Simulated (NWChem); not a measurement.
# C3H4ClF; SMILES C/C(F)=C\Cl

Results from NWChem. Pople sets run with spherical d functions. STO-3G and 3-21G are far too small for this property and stand as cheap habits. Structure relaxed at the PBE0/def2-SVP level. Field at 589 nm.

### Question
Order these runs by computing time, cheapest first, and give rough ratios: B3LYP/aug-cc-pVDZ; B3LYP/STO-3G; B3LYP/def2-SVP.

### Answer
B3LYP/STO-3G (1), B3LYP/def2-SVP (6), B3LYP/aug-cc-pVDZ (40). Ratios are rough, from one shared machine; the cheapest took around 7 core-seconds (rough). What differs between the cheapest and the dearest: isotropic polarisability (bohr³) 22.4 → 55.5; anisotropy (bohr³) 25.3 → 30.0.
